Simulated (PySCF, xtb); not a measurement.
disilene (H₄Si₂), SMILES [SiH2]=[SiH2].

GFN2-xTB run with xtb 6.7.1 at its own geometry gives an orbital gap of 1.47 eV and a dipole moment of 0.01 D.

Geometry optimised at TPSSh-D3(BJ)/def2-TZVP.

Task: What does B3LYP/def2-TZVPD run with PySCF give? (Estimate from the structure and the level; the computed values follow.)

Result: gap 3.68 eV (levels -5.92 and -2.24 eV), dipole 0.00 D.
